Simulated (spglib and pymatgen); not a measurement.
Space group Fm-3m (No. 225); a = b = c = 8.735 Å, α = β = γ = 90.00°

| atom | site | symmetry | x | y | z |
|---|---|---|---|---|---|
| Ba | 8c | -43m | 0.2500 | 0.2500 | 0.2500 |
| Pr | 4b | m-3m | 0.5000 | 0.5000 | 0.5000 |
| Ta | 4a | m-3m | 0.0000 | 0.0000 | 0.0000 |
| O | 24e | 4m.m | 0.0000 | 0.0000 | 0.2303 |

Q: List all atoms of the conventional cell.

A: 40 atoms, in fractional coordinates:

| atom | x | y | z |
|---|---|---|---|
| Ba | 0.2500 | 0.2500 | 0.2500 |
| Ba | 0.2500 | 0.2500 | 0.7500 |
| Ba | 0.2500 | 0.7500 | 0.2500 |
| Ba | 0.2500 | 0.7500 | 0.7500 |
| Ba | 0.7500 | 0.2500 | 0.2500 |
| Ba | 0.7500 | 0.2500 | 0.7500 |
| Ba | 0.7500 | 0.7500 | 0.2500 |
| Ba | 0.7500 | 0.7500 | 0.7500 |
| Pr | 0.0000 | 0.0000 | 0.5000 |
| Pr | 0.0000 | 0.5000 | 0.0000 |
| Pr | 0.5000 | 0.0000 | 0.0000 |
| Pr | 0.5000 | 0.5000 | 0.5000 |
| Ta | 0.0000 | 0.0000 | 0.0000 |
| Ta | 0.0000 | 0.5000 | 0.5000 |
| Ta | 0.5000 | 0.0000 | 0.5000 |
| Ta | 0.5000 | 0.5000 | 0.0000 |
| O | 0.0000 | 0.0000 | 0.2303 |
| O | 0.0000 | 0.0000 | 0.7697 |
| O | 0.0000 | 0.2303 | 0.0000 |
| O | 0.0000 | 0.2697 | 0.5000 |
| O | 0.0000 | 0.5000 | 0.2697 |
| O | 0.0000 | 0.5000 | 0.7303 |
| O | 0.0000 | 0.7303 | 0.5000 |
| O | 0.0000 | 0.7697 | 0.0000 |
| O | 0.2303 | 0.0000 | 0.0000 |
| O | 0.2303 | 0.5000 | 0.5000 |
| O | 0.2697 | 0.0000 | 0.5000 |
| O | 0.2697 | 0.5000 | 0.0000 |
| O | 0.5000 | 0.0000 | 0.2697 |
| O | 0.5000 | 0.0000 | 0.7303 |
| O | 0.5000 | 0.2303 | 0.5000 |
| O | 0.5000 | 0.2697 | 0.0000 |
| O | 0.5000 | 0.5000 | 0.2303 |
| O | 0.5000 | 0.5000 | 0.7697 |
| O | 0.5000 | 0.7303 | 0.0000 |
| O | 0.5000 | 0.7697 | 0.5000 |
| O | 0.7303 | 0.0000 | 0.5000 |
| O | 0.7303 | 0.5000 | 0.0000 |
| O | 0.7697 | 0.0000 | 0.0000 |
| O | 0.7697 | 0.5000 | 0.5000 |

Structure: Materials Project mp-1205670, relaxed with DFT. (spglib and pymatgen; tolerance 0.01 Å.)
